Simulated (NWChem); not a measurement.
System meant: CClF$_{2}$NOSi; SMILES Cl[Si](F)(N=C=O)F

Input file for NWChem:

```
start job
memory heap 200 mb stack 900 mb global 1100 mb
geometry units angstroms noautosym nocenter noautoz
  O      0.342591    -3.459544     0.000000
  C      0.110433    -2.311255     0.000000
  N     -0.135764    -1.133288     0.000000
  Si    -0.371364     0.527504     0.000000
  F     -1.206176     0.949061     1.284494
  F     -1.206176     0.949061    -1.284494
  Cl     1.403589     1.516989     0.000000
end
basis spherical
  * library def2-svp
end
dft
  xc xtpss03 ctpss03
  iterations 150
end
property
  shielding 6 1 2 3 4 5 7
end
task dft property
```

End of the output:

```
 Vector   38  Occ=0.000000D+00  E= 4.345373D-04
              MO Center= -1.5D-01,  4.8D-01,  4.2D-09, r^2= 4.2D+00
   Bfn.  Coefficient  Atom+Function         Bfn.  Coefficient  Atom+Function
  ----- ------------  ---------------      ----- ------------  ---------------
    46      1.129136  4 Si s                 31     -0.694679  3 N  s
    17      0.566766  2 C  s                 45      0.540268  4 Si s
    99      0.435291  7 Cl px                44      0.340352  4 Si s
    63     -0.325863  5 F  s                 77     -0.325863  6 F  s
    92     -0.308453  7 Cl s                 30     -0.241478  3 N  s

 center of mass
 --------------
 x =  -0.02954439 y =   0.06513564 z =   0.00000000

 moments of inertia (a.u.)
 ------------------
        1637.423162618321         -20.323774471396           0.000000000000
         -20.323774471396         689.100625287285           0.000000000000
           0.000000000000           0.000000000000        1878.770431479336

     Multipole analysis of the density
     ---------------------------------

     L   x y z        total         alpha         beta         nuclear
     -   - - -        -----         -----         ----         -------
     0   0 0 0     -0.000000    -35.000000    -35.000000     70.000000

     1   1 0 0      0.110280      0.618536      0.618536     -1.126793
     1   0 1 0     -0.010204     -0.742160     -0.742160      1.474117
     1   0 0 1     -0.000000     -0.000000     -0.000000      0.000000

     2   2 0 0    -37.328070   -130.706975   -130.706975    224.085881
     2   1 1 0      1.142704     -4.629981     -4.629981     10.402665
     2   1 0 1      0.000000      0.000000      0.000000      0.000000
     2   0 2 0    -40.857107   -370.427213   -370.427213    699.997318
     2   0 1 1     -0.000000     -0.000000     -0.000000      0.000000
     2   0 0 2    -37.735943    -71.895861    -71.895861    106.055779

          -----------------------------------------
          Chemical Shielding Tensors (GIAO, in ppm)
          -----------------------------------------

 ------------------------------------------------------------------------
  xtpss03: d2 not coded                    0
 ------------------------------------------------------------------------
 ------------------------------------------------------------------------
  current input line :
    22: task dft property
 ------------------------------------------------------------------------
 ------------------------------------------------------------------------
 This error has not yet been assigned to a category
 ------------------------------------------------------------------------
 For more information see the NWChem manual at https://nwchemgit.github.io

0: xtpss03: d2 not coded:Received an Error in Communication
```

Problem. What is wrong, and how is it mended?

Solution. The run crashed. Cause: this functional's second derivatives, which shieldings need, aren't coded here; the fix takes a hybrid GGA instead. This input runs:
```
start job
memory heap 200 mb stack 900 mb global 1100 mb
geometry units angstroms noautosym nocenter noautoz
  O      0.342591    -3.459544     0.000000
  C      0.110433    -2.311255     0.000000
  N     -0.135764    -1.133288     0.000000
  Si    -0.371364     0.527504     0.000000
  F     -1.206176     0.949061     1.284494
  F     -1.206176     0.949061    -1.284494
  Cl     1.403589     1.516989     0.000000
end
basis spherical
  * library def2-svp
end
dft
  xc pbe0
  iterations 150
end
property
  shielding 6 1 2 3 4 5 7
end
task dft property
```
It converges to -1116.52373 Ha (PBE0/def2-SVP, GIAO).
